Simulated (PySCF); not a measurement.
PySCF input:

```python
from pyscf import gto, scf, dft

mol = gto.M(
    atom='''
    C     1.43673347    0.57648017   -0.84040338
    Se    0.47520126   -0.43726147    0.37693803
    C    -1.20517257    0.59640465    0.35660212
    C    -1.97648129    0.47364151   -0.94630578
    H     1.12929210    1.58567134   -1.06995736
    H     2.42116029    0.22890730   -1.11127065
    H    -0.93640566    1.62882835    0.57752650
    H    -1.77348710    0.20873884    1.20153263
    H    -2.25389906   -0.56238967   -1.14276636
    H    -1.38260379    0.82712431   -1.78935315
    H    -2.89137722    1.07085128   -0.90096217
    ''',
    basis='def2-tzvpd',
    charge=0,
    spin=1,
    verbose=4,
)

mf = dft.UKS(mol, xc='m062x').density_fit(auxbasis='def2-universal-jkfit')
mf.grids.level = 4
mf.conv_tol = 1e-9
mf.max_cycle = 100
mf.max_memory = 1500
mf.kernel()
if not mf.converged:
    mf = mf.newton()
    mf.kernel(mf.make_rdm1())
for _ in range(2):
    mo, _, stable, _ = mf.stability(return_status=True)
    if stable:
        break
    mf.kernel(mf.make_rdm1(mo, mf.mo_occ))
mf.analyze()
```

Task: Predict the final energy.

Result: -2520.02574 Eh (M06-2X/def2-TZVPD).

It need not be the lowest isomer of its formula.
